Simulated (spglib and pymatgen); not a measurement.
# Ho₅Bi₃ structure problem

Space group Pnma (No. 62); a = 8.200 Å, b = 9.420 Å, c = 11.973 Å, α = β = γ = 90.00°

```csv
atom,site,symmetry,x,y,z
Ho,4c,.m.,0.1451,0.2500,0.7151
Ho,8d,1,0.1934,0.5642,0.4410
Ho,4c,.m.,0.4759,0.2500,0.4886
Ho,4c,.m.,0.3147,0.2500,0.2179
Bi,4c,.m.,0.0927,0.2500,0.4579
Bi,8d,1,0.0661,0.5041,0.1742
```

Primitive lattice vectors (Å):
```
 8.1997   0.0000   0.0000
 0.0000   9.4201   0.0000
 0.0000   0.0000  11.9727
```

Give the reciprocal lattice vectors (with 2π) and the volume of the Brillouin zone.

rows in 1/Å:
```
0.7663  0.0000  0.0000
0.0000  0.6670  0.0000
0.0000  0.0000  0.5248
```

Zone volume 0.2682 Å⁻³.

How many irreducible k-points remain of a Γ-centred 4×4×4 mesh, with time reversal?

27 of 64.

Structure: Materials Project mp-31465, relaxed with DFT. By spglib and pymatgen, symprec 0.01 Å.
